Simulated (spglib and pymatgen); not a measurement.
**Tl₂GeTe₅: one structure**

```cif
data_Ge4Te20Tl8
_chemical_formula_sum 'Tl8 Ge4 Te20'
_space_group_name_H-M_alt 'P4/mbm'
_space_group_IT_number 127
_space_group_name_Hall '-P 4 2ab'
_cell_length_a 8.44876
_cell_length_b 8.44876
_cell_length_c 15.06317
_cell_angle_alpha 90.000
_cell_angle_beta 90.000
_cell_angle_gamma 90.000
loop_
_atom_site_label
_atom_site_type_symbol
_atom_site_symmetry_multiplicity
_atom_site_Wyckoff_symbol
_atom_site_fract_x
_atom_site_fract_y
_atom_site_fract_z
_atom_site_occupancy
Tl1 Tl 4 e 0.00000 0.00000 0.37932 1
Tl2 Tl 4 e 0.00000 0.00000 0.12214 1
Ge1 Ge 4 f 0.00000 0.50000 0.38158 1
Te1 Te 4 g 0.18618 0.31382 0.00000 1
Te2 Te 4 h 0.33514 0.16486 0.50000 1
Te3 Te 4 f 0.00000 0.50000 0.12801 1
Te4 Te 8 k 0.17668 0.32332 0.28080 1
```

**Question.** Compute the powder pattern for Fe Kα radiation (λ = 1.93735 Å).

**Answer.** Simulated powder pattern, Fe Kα, λ = 1.93735 Å (kinematic, ideal powder, no thermal factors, no anomalous dispersion; the 30 strongest lines at most, above 1 %, up to 2θ = 90°):

```csv
2θ (°),I/Imax (%),hkl
18.66,4.0,(110)
26.51,18,(200)
29.71,8.3,(210)
30.65,11,(211)
33.34,14,(212)
34.88,5.1,(203)
35.40,16,(114)
37.43,25,(213)
37.84,50,(220)
40.31,100,(204)
42.52,21,(310)
48.90,16,(224)
54.60,6.6,(400)
61.40,8.5,(413)
61.69,19,(420)
61.92,7.4,(008)
62.40,9.5,(217)
63.45,20,(404)
66.77,12,(334)
68.56,6.3,(208)
70.01,17,(424)
74.91,12,(228)
78.01,4.7,(318)
79.39,5.1,(514)
80.87,4.5,(440)
81.50,6.6,(417)
83.91,5.8,(530)
86.93,9.7,(600)
87.13,4.9,(408)
88.49,5.4,(444)
```

Structure: Materials Project mp-28639, relaxed with DFT. Worked out with spglib and pymatgen to 0.01 Å.
